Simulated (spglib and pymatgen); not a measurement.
Here is the system:

```
CELL_PARAMETERS angstrom
      9.67419     0.00000     0.00000
     -4.83709     8.37809     0.00000
      0.00000     0.00000     7.54958
ATOMIC_POSITIONS crystal
  Na 0.06504 0.53252 0.75000
  Na 0.93496 0.46748 0.25000
  Na 0.53252 0.06504 0.25000
  Na 0.46748 0.93496 0.75000
  Na 0.46748 0.53252 0.75000
  Na 0.53252 0.46748 0.25000
  Na 0.00000 0.00000 0.25000
  Na 0.00000 0.00000 0.75000
  Sn 0.82894 0.65787 0.55335
  Sn 0.17106 0.34213 0.44665
  Sn 0.17106 0.82894 0.05335
  Sn 0.82894 0.17106 0.94665
  Sn 0.34213 0.17106 0.55335
  Sn 0.65787 0.82894 0.44665
  Sn 0.17106 0.34213 0.05335
  Sn 0.82894 0.65787 0.94665
  Sn 0.82894 0.17106 0.55335
  Sn 0.17106 0.82894 0.44665
  Sn 0.65787 0.82894 0.05335
  Sn 0.34213 0.17106 0.94665
  Au 0.66667 0.33333 0.96273
  Au 0.33333 0.66667 0.03727
  Au 0.33333 0.66667 0.46273
  Au 0.66667 0.33333 0.53727
```

Problem. Determine the space group and list the independent atoms.

Solution. Hexagonal, point group 6/mmm, Pearson symbol hP24; the primitive cell holds 24 atoms. Sites, in one of the equivalent choices of origin:

Space group P6₃/mmc (No. 194); a = b = 9.674 Å, c = 7.550 Å, α = β = 90.00°, γ = 120.00°

```tsv
atom	site	symmetry	x	y	z
Na	6h	mm2	0.5325	0.0650	0.2500
Na	2b	-6m2	0.0000	0.0000	0.2500
Sn	12k	.m.	0.1711	0.3421	0.0534
Au	4f	3m.	0.3333	0.6667	0.0373
```

The structure is the DFT-relaxed one (GGA, GGA+U or r2SCAN) of Materials Project entry mp-570351. (spglib and pymatgen; tolerance 0.01 Å.)
